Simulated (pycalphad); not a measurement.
CALPHAD calculation (pycalphad, COST 507 light-alloy database (1999)), 1 atm. The data set is of 1999 and partly superseded. Amounts are mole fractions of atoms. Kinetics are ignored, which matters at the lower temperatures.

Task: Give the equilibrium state of Al-19.5Cu-11.07Mg (wt.%) at 147 °C.

Result: FCC_A1, fraction 0.550, with 0.01 Cu, 0.60 Mg wt.%; SPHASE, fraction 0.306, with 44.8 Cu, 17.1 Mg wt.%; TAU, fraction 0.144, with 23.0 Cu, 31.9 Mg wt.%.

Task: Give the equilibrium state of Al-19.5Cu-11.07Mg (wt.%) at 407 °C.

Result: FCC_A1, fraction 0.640, with 0.76 Cu, 6.6 Mg wt.%; SPHASE, fraction 0.360, with 44.8 Cu, 17.1 Mg wt.%.

Database names, with the compositions (at.%) that they take in these runs: SPHASE: Al 50 Cu 25 Mg 25; TAU: Al 49-52 Mg 39 Cu 9-11. FCC_A1 is fcc.
